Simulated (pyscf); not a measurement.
## [N=SiH–NH₂]•, doublet

Gas-phase minimum from PySCF at ωB97X-D3(BJ)/def2-SVP, one conformer. [N=SiH–NH₂]• lies 28.1 kcal/mol over its isomer [HN=Si–NH₂]• (electronic energy, ωB97M-D3(BJ)). 

```xyz
6

N     -0.8497    -0.0831     2.1652
Si    -1.3737     0.1510     0.6292
N     -0.5860    -0.2910    -0.8079
H     -2.6613     0.8097     0.3006
H      0.3133    -0.7583    -0.8284
H     -0.9701    -0.1161    -1.7289
```
Charge 0, spin multiplicity 2.

Bonds (Å): N1–Si2 1.640, Si2–N3 1.697, Si2–H4 1.483, N3–H5 1.014, N3–H6 1.013. Angles (°): N1–Si2–N3 127.4, N1–Si2–H4 123.3, N3–Si2–H4 109.3, Si2–N3–H5 123.3, Si2–N3–H6 123.3, H5–N3–H6 113.4.

Properties at ωB97X-D3(BJ)/def2-SVP:

```json
{
 "harmonic_wavenumbers_unscaled": "256, 271, 389, 541, 689, 865, 892, 1139, 1539, 2297, 3635, 3739 cm⁻¹",
 "zero_point_energy": "23.2 kcal/mol",
 "rotational_symmetry_number": "1",
 "Entropy of this conformer at 298 K and 1 atm, rigid rotor and harmonic oscillator, modes under 100 cm⁻¹ raised to 100": "283.9 J/(mol K)",
 "dipole_moment": "4.83 D",
 "Spin expectation value S2": "0.761"
}
```

Single-point totals, which compare only within one level (frozen core for MP2 and CC):

```json
[
 {"level": "ωB97X-D3(BJ)/def2-TZVP", "total energy (hartree)": "-400.83263"},
 {"level": "PBE/def2-TZVP", "total energy (hartree)": "-400.50319"},
 {"level": "r²SCAN/def2-TZVP", "total energy (hartree)": "-400.69809"},
 {"level": "B3LYP-D3(BJ)/def2-TZVP", "total energy (hartree)": "-400.81430"},
 {"level": "PBE0-D3(BJ)/def2-TZVP", "total energy (hartree)": "-400.53368"},
 {"level": "M06-2X/def2-TZVP", "total energy (hartree)": "-400.71192"},
 {"level": "ωB97M-D3(BJ)/def2-TZVP", "total energy (hartree)": "-400.85405"},
 {"level": "UHF/def2-TZVPP", "total energy (hartree)": "-399.58410"},
 {"level": "MP2/def2-TZVPP", "total energy (hartree)": "-400.07066"},
 {"level": "CCSD/def2-TZVPP", "total energy (hartree)": "-400.10252"},
 {"level": "CCSD(T)/def2-TZVPP", "total energy (hartree)": "-400.12486"}
]
```

The CCSD(T) − MP2 part came from the unnamed code, without density fitting, on the same reference. A UHF reference is spin-contaminated (<S²> up to 0.85), which harms MP2 most.
